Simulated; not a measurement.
Run on KBr (I4mm, 2 atoms in the cell): relaxation of the atoms.

Method of the run: PBE (plane waves, PAW).

The change in words: one atom moved by 0.15 angstrom; relax: default → atoms; relax.f_tol: default → 0.01 eV/Å. Reference geometry:
```xyz
2
Lattice="0.0000 3.2835 3.2835 3.2835 0.0000 3.2835 3.2835 3.2835 0.0000" Properties=species:S:1:pos:R:3 pbc="T T T"
K      0.0000     0.0000     0.0000
Br     3.2835     3.2835     3.2835
```

Reference input (self-consistent single point, DFT, PBE, plane waves, default PAW files): basis.ecutwfc = 420 eV; kpoints.mp_grid.grid = 7 7 7; hamiltonian.xc = pbe; hamiltonian.pseudopotentials = {kind: paw} (the program's default PAW files); scf.occupations.method = fermi_dirac; scf.occupations.width = 0.01 eV. This run's input differs from it in these lines:

```diff
@@ -6,3 +6,3 @@
   atoms:
-    - { symbol: K, position: [0.000000, 0.000000, 0.000000] }
+    - { symbol: K, position: [0.022841, 0.022841, -0.022841] }
     - { symbol: Br, position: [0.500000, 0.500000, 0.500000] }
@@ -17,2 +17,4 @@
   occupations: { method: fermi_dirac, width: 0.01 }
+relax:
+  f_tol: 0.01
 output:
```

The program printed (abridged):

```
   [... SCF lines of the steps left out ...]
relax step   1: F+E_penalty+E_count = -4324.47559976 eV  Δ(F+E_penalty+E_count) = +0.000e0 eV  max|allowed force component| = 2.103e-1 eV/Å  Δτ_max = 0.0000 Å  (6 SCF iters, dr2 threshold 2.50e-6 eV, accepted)
relax step   2: F+E_penalty+E_count = -4324.48650882 eV  Δ(F+E_penalty+E_count) = -1.091e-2 eV  max|allowed force component| = 1.085e-1 eV/Å  Δτ_max = 0.0344 Å  (4 SCF iters, dr2 threshold 2.76e-6 eV, accepted)
relax step   3: F+E_penalty+E_count = -4324.49085955 eV  Δ(F+E_penalty+E_count) = -4.351e-3 eV  max|allowed force component| = 4.503e-3 eV/Å  Δτ_max = 0.0388 Å  (4 SCF iters, dr2 threshold 7.35e-7 eV, accepted)
relax step   4: F+E_penalty+E_count = -4324.49085962 eV  Δ(F+E_penalty+E_count) = -7.022e-8 eV  max|allowed force component| = 4.578e-3 eV/Å  Δτ_max = 0.0000 Å  (2 SCF iters, accepted)
the relaxation is at rest under the 8 symmetry operations that the run kept from its start: a minimum is not shown …
Stability not checked: this state was not tested for a lower state beside it, because too few of the mixer's solves of this state at the end of the SCF gave a …
Free energy (F): -4324.490860 eV
Internal energy: -4324.490860 eV  (E = F + TS)
E sigma→0 (E₀):  -4324.490860 eV
Fermi energy:    3.415780 eV
--- Forces (eV/Å), atoms counted from 1 ---
  atom   1  K     -0.00000000     0.00000000    -0.00463085
  atom   2  Br    -0.00000000     0.00000000     0.00452551
   [... lines left out ...]
--- Relaxed structure (4 steps of the walk, 4 accepted, 0 SCFs on fresh bases) ---
  F+E_penalty+E_count = -4324.49085962 eV   max|allowed force component| = 4.578e-3 eV/Å
  atoms:
    - { symbol: K, position: [0.011689008668946368, 0.011689008668946368, -0.011689008668946368] }
    - { symbol: Br, position: [0.5111519913310536, 0.5111519913310536, 0.4888480086689464] }
```

The run converged.  The full log also holds: “iter 3 did not close the SCF: its close was put off for the readings that it lacked (scf_convergence_deferred on its scf_iter line)”. The full log also holds: “iter 4 did not close the SCF: its close was put off for the readings that it lacked (scf_convergence_deferred on its scf_iter line)”.

Summary of the result:
```
Quantity                                                  Value
------------------------------------------------  -------------
Free energy E − TS (on the zero of these files)   -4324.4909 eV
Top of the valence band (on the code's own zero)        1.17 eV
Gap on the k-point mesh                                 4.48 eV
Pressure                                               0.98 GPa
Largest force (vector length)                        0.005 eV/Å
Relaxation steps                                              4
```

The starting cell has typed, rounded lattice constants, without a prior relaxation at this level. Its lattice was rescaled by up to half a per cent. For this run, on top of that: one atom moved by 0.15 angstrom. The relaxation keeps the symmetry of its start, so its end need not be a minimum. The program's pressure includes its estimate of the finite-basis (Pulay) stress.

Keys are those of the program.
